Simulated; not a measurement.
Checking a run of the program on a (001) slab of HgS (parent structure as set up here; 6 atoms in the cell). The aim is a self-consistent single point with DFT, PBE, plane waves, default PAW files.

Cell that was meant: a = 4.1450 Å, b = 4.1450 Å, c = 23.9134 Å, α = 90.00°, β = 90.00°, γ = 120.00°.

Part of the input:

```yaml
  occupations:
    method: gaussian
    width: 0.136
  convergence:
    dr2_threshold: 1.0e+00 eV
output:
  forces: true
  eigenvalues: true
```

Log, with long lists cut:

```
WARN basis.ecutwfc = 420 eV, the default
   [... lines left out ...]
Space group: P1 (ITA 1), of the structure as read, at distance tolerance 7.1e-5 Å
k-points: 20 of 36 (time reversal used)
Initial density: superposition of atomic densities (neutral atoms: chi_scale 0, normalization atom), corrected by the library's trained network
Initial wavefunctions: pseudopotential atomic-orbital guess
Eigensolver: davidson
Functional: x = pbe(κ = 0.804, μ = 0.2195149727645171), c = pbe(β = 0.06672455060314922)
iter 1 solved again at ethr=6.41e-4 eV; its pass at ethr=3.10e-3 eV (dr2=5.00e-1 eV) is discarded
SCF iter   1: F=—  HF=-44144.792370 eV  |F-HF|=—  |Δ(HF+E_count)|=         —  Δρ=3.18e-3  dr2=3.59e-1  ethr=6.41e-4  p=0.157 e·Å  D=8.00e-2 V/Å  ΔV_dip=-1.91 eV  dr2_dipole=2.16e-1  V_vac-E_F(+/−)=4.90/6.81 eV  ⟨swp⟩=1.0  Hψ=5611  notcnv=0
all-band conjugate gradients solve this SCF's bands
efield: sawtooth ramp at fractional position 0.9500 (placed from the atoms, in the widest stretch of the axis that holds none …
   [... lines left out ...]
SCF iter   6: F=-44144.782443 eV  HF=-44144.782599 eV  |F-HF|=1.56e-4  |Δ(HF+E_count)|=   1.46e-4  Δρ=1.05e-4  dr2=1.42e-4  ethr=1.15e-6  p=0.178 e·Å  D=9.06e-2 V/Å  ΔV_dip=-2.17 eV  dr2_dipole=3.14e-5  V_vac-E_F(+/−)=4.62/6.79 eV  ⟨swp⟩=7.1  Hψ=5055  notcnv=0…
solved again in the potential of the output density, not every published eigenvalue holds within its bar: 793 eigenvalues moved, the lowest at band 0 …
SCF 1 converged in 6 iterations: F = -44144.782443 eV  dr2 = 1.42e-4
Free energy (F): -44144.782443 eV
Internal energy: -44144.722492 eV  (E = F + TS)
E sigma→0 (E₀):  -44144.752468 eV
Entropy (-TS):   -0.059951 eV (-9.992 meV/atom)
Fermi energy:    0.173101 eV
Dipole field:    D = 0.096287 V/Å  (p = 0.189334 e·Å, saw-weighted, corrected)
Work function:   Φ+ = 4.5410 eV   Φ− = 6.8436 eV
Levels:          The Fermi level and band energies are counted from a zero that moves with the ramp; work functions are not
--- Forces (eV/Å), atoms counted from 1 ---
  atom   1  Hg    -0.03375657    -0.01469109    -0.27476250
  atom   2  Hg     0.14122925     0.15776809    -1.13703035
  atom   3  Hg     1.03843708    -0.34440433     0.80271866
  atom   4  S      0.07341857     0.02325466     0.47540981
  atom   5  S     -1.11479485     0.62837640    -0.30952822
  atom   6  S     -0.10543271    -0.45016545     0.44349952
```

**Question.** Is this run sound? If not, what is wrong?

**Answer.** The run is not sound. The fault is a convergence threshold that is too loose. A loop that stops early leaves an energy error of second order in the density error, but errors of first order in forces and stress. To fix it, tighten the threshold. The run converged in 6 iterations, and against the sound input the free energy hardly moves (within 1 meV/atom) and the largest force moves little (1.361 to 1.357 eV/Å). The full log also holds (shortened here): “iter 2 did not close the SCF: its close was put off for the readings that it lacked (scf_convergence_deferred on its scf_iter line)” and “iter 3 did not close the SCF: its close was put off for the readings that it lacked (scf_convergence_deferred on its scf_iter line)”.

An input that runs soundly differs in these lines (not the only fix; some lines may just follow from the change or write a value another way):
```diff
-  convergence:
-    dr2_threshold: 1.0e+00 eV
```

With that input, the run converged in 10 iterations: free energy E − TS (on the zero of these files) -44144.7826 eV; Fermi level (on the code's own zero) 0.17 eV; largest force (vector length) 1.361 eV/Å (DFT, PBE, plane waves, default PAW files).

On the sound input: the starting cell was generated: these elements placed on a structure prototype, without a prior relaxation; it need not be a known phase or ordering of this composition. The slab is cut from that crystal, and its faces are unrelaxed. Spin polarisation is off, though cut faces can carry moments; the slab shows no gap. Forces in this geometry exceed 1 eV/Å.

Keys are those of the program.
